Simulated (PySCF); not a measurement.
PySCF input for C2H7ClOSn, SMILES CC[O][SnH2][Cl], C-PCM-ωB97X/def2-SVP. Geometry: B3LYP-D3(BJ)/def2-SVP. The def2 effective core potentials stand for the cores of Sn; spin–orbit coupling is left out. Other conformers were not sampled.

```python
import numpy as np
from pyscf import gto, scf, dft
from pyscf.solvent import pcm

mol = gto.M(
    atom='''
    Sn    0.57937934    0.62968979    0.12038716
    Cl    1.67845524   -1.44463180   -0.23058785
    O    -1.32669542    0.33504509   -0.35028376
    C    -2.08718344   -0.68689259    0.27370626
    C    -3.49092723   -0.67167401   -0.30517381
    H     1.14556520    1.76803177   -1.01712871
    H     0.72659055    0.98659064    1.79222397
    H    -2.13316356   -0.53472117    1.37252633
    H    -1.62167586   -1.67838229    0.10852744
    H    -3.96899982    0.30441657   -0.12877838
    H    -4.11212840   -1.45634801    0.15627948
    H    -3.45666694   -0.84429790   -1.39193951
    ''',
    basis='def2-SVP',
    ecp={'Sn': 'def2-svp'},
    charge=0,
    spin=0,
    max_memory=1600,
    verbose=3,
)
mf = dft.RKS(mol, xc='wb97x').density_fit(auxbasis='def2-universal-jkfit')
mf.grids.level = 3
mf.conv_tol = 1e-9
mf.max_cycle = 100
mf.kernel()
res = {}
for name, eps in {'water': 78.355, 'dichloromethane': 8.93, '1-octanol': 9.8629}.items():
    s = mf.PCM()
    s.with_solvent.method, s.with_solvent.eps, s.with_solvent.lebedev_order = 'C-PCM', eps, 29
    s.kernel(mf.make_rdm1())
    res[name] = (s.e_tot, eps, s.dip_moment(), s.mo_energy, s.converged)
    print(f'{name}: electrostatic solvation free energy {(s.e_tot - mf.e_tot) * 627.509474:.3f} kcal/mol')
```

Log of the run:

```
converged SCF energy = -829.917765745286

WARN: PCM is an experimental feature. It is still in testing.
Features and APIs may be changed in the future.

converged SCF energy = -829.925322271517
Dipole moment(X, Y, Z, Debye): -0.15012,  2.26639,  1.74715
water: electrostatic solvation free energy -4.742 kcal/mol

WARN: PCM is an experimental feature. It is still in testing.
Features and APIs may be changed in the future.

converged SCF energy = -829.924448952531
Dipole moment(X, Y, Z, Debye): -0.15459,  2.19794,  1.68292
dichloromethane: electrostatic solvation free energy -4.194 kcal/mol

WARN: PCM is an experimental feature. It is still in testing.
Features and APIs may be changed in the future.

converged SCF energy = -829.924540699713
Dipole moment(X, Y, Z, Debye): -0.15412,  2.20506,  1.68957
1-octanol: electrostatic solvation free energy -4.251 kcal/mol
```

The calculation finished and met its thresholds.
